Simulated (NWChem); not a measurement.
```tsv
	SMILES	formula	geometry optimised at
A	O[Si][SiH3]	Si2H4O, singlet	PBE-D3(BJ)/def2-SVP
B	[Zr]([Cl])([NH2])([Cl])[Cl]	ZrNH2Cl3	PBE0/def2-SVP
C	C[O][SnH]([F])[F]	CH4F2OSn	PBE0/def2-SVP
D	Cl/C=C\I	C2H2ClI	PBE0/def2-SVP
```

Question: Rank by dipole moment, lowest first, as NWChem gives it at SCAN/def2-SVP; def2 core potentials past Kr. Flexible species stand in one conformer each, which need not be the lowest.

Answer: A (1.04 D), D (1.43 D), C (1.98 D), B (3.16 D)
